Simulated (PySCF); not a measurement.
Gas-phase reaction: (CH₃)₂Si + 2 Cl₂ ⇌ CH₃SiHCl₂ + CH₂Cl₂

Energies from PySCF, thermal terms from the rigid-rotor harmonic-oscillator model, ideal gas at 1 bar. † marks an energy on the PBE0/def2-TZVP geometry and frequencies; other levels use their own. MP2 and CCSD(T) freeze the core. 6-31G* has spherical d functions here. All species are closed-shell singlets. B3LYP is the form with VWN-RPA correlation. No R ln 2 is added for the mirror-image form of (CH₃)₂Si. (CH₃)₂Si: computed as isolated molecules; such fragments, hydroxides, amides, oligomers or adducts are transient or little studied in the gas. MP2 isn't extrapolated to the basis-set limit; its ΔH°(298 K) is -682.2 kJ in def2-SVP and -675.7 kJ in def2-TZVPP. CCSD(T) isn't extrapolated to the basis-set limit; its ΔH°(298 K) is -636.5 kJ in def2-SVP and -632.7 kJ in def2-TZVPP. The harmonic model lacks anharmonicity and excited electronic states, which grow with temperature; levels with a mode under 35 cm⁻¹ are left out. Internal rotation in (CH₃)₂Si, CH₃SiHCl₂ is treated as a harmonic vibration of one conformer, which makes the entropy rough.

ΔH° and ΔS° at 298 K: B3LYP/def2-TZVP† -600 kJ, -143 J/K; CCSD(T)/def2-SVP† -637 kJ, -143 J/K; HF/6-31G* -675 kJ, -152 J/K; MP2/def2-SVP† -682 kJ, -143 J/K; MP2/def2-TZVPP† -676 kJ, -143 J/K; PBE0/def2-TZVP -631 kJ, -143 J/K.

Question: With the heat capacities included, give log10 K (1 bar) at 500, 800, 1400, 2000, 2500 K from B3LYP/def2-TZVP†, CCSD(T)/def2-SVP†, HF/6-31G*, MP2/def2-SVP†, MP2/def2-TZVPP†, PBE0/def2-TZVP.

Answer: 
```
T (K)  B3LYP/def2-TZVP†  CCSD(T)/def2-SVP†  HF/6-31G*  MP2/def2-SVP†  MP2/def2-TZVPP†  PBE0/def2-TZVP
-----  ----------------  -----------------  ---------  -------------  ---------------  --------------
500                55.1               59.0       62.5           63.8             63.1            58.4
800                31.6               34.0       36.0           37.0             36.6            33.6
1400               14.9               16.2       17.2           17.9             17.7            16.0
2000                8.2                9.2        9.7           10.4             10.2             9.0
2500                5.1                5.9        6.2            6.9              6.7             5.8
```
